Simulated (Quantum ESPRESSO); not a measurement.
Field gradients of K3AsF6 from PBE PAW (JTH datasets; density from pw.x of a modified build of Quantum ESPRESSO, gradients reconstructed from it by a script). The input of pw.x:

```
&CONTROL
  calculation = 'scf'
  prefix = 'x'
  pseudo_dir = './pseudo'
  outdir = './out'
  tprnfor = .true.
/
&SYSTEM
  ibrav = 0
  nat = 10
  ntyp = 3
  ecutwfc = 45
  ecutrho = 180
  occupations = 'fixed'
  nbnd = 46
/
&ELECTRONS
  conv_thr = 1e-11
/
ATOMIC_SPECIES
K 39.098 K.GGA_PBE-JTH.UPF
As 74.922 As.GGA_PBE-JTH.UPF
F 18.998 F.GGA_PBE-JTH.UPF
CELL_PARAMETERS angstrom
    0.000000000000     4.583860000000     4.583860000000
    4.583860000000     0.000000000000     4.583860000000
    4.583860000000     4.583860000000     0.000000000000
ATOMIC_POSITIONS crystal
K      0.250000000000     0.250000000000     0.250000000000
K      0.750000000000     0.750000000000     0.750000000000
K      0.500000000000     0.500000000000     0.500000000000
As     0.000000000000     0.000000000000     0.000000000000
F      0.225330000000     0.225330000000     0.774670000000
F      0.774670000000     0.774670000000     0.225330000000
F      0.774670000000     0.225330000000     0.225330000000
F      0.225330000000     0.774670000000     0.774670000000
F      0.225330000000     0.774670000000     0.225330000000
F      0.774670000000     0.225330000000     0.774670000000
K_POINTS automatic
4 4 4 0 0 0
```
Geometry: a computed entry of the Materials Project; it was not checked against measured cells. It is K3AsF6 in Fm-3m; whether this form has been observed was not checked. Stability against distortions was not tested.

Vzz is the sum of three terms, each taken along its main axis: the smooth valence density, the ions (nucleus and frozen core) with the augmentation charges of all other spheres, and the all-electron minus smooth density in the atom's own sphere. The split hangs on the datasets.  Cores are frozen. Against all-electron runs on small test molecules, this scheme's |Vzz| missed by −6 to +4 % (−29 % in KF) on F.

| site | smooth valence density | ions and other spheres | own sphere | Vzz (a.u.) |
|---|---|---|---|---|
| F (atoms 5, 6, 7, 8, 9, 10) | -0.192 | 0.320 | ___ | ___ |

Q: Some entries are withheld; supply them.

A: 
- F (atoms 5, 6, 7, 8, 9, 10), own sphere: 0.539
- F (atoms 5, 6, 7, 8, 9, 10), Vzz (a.u.): 0.667
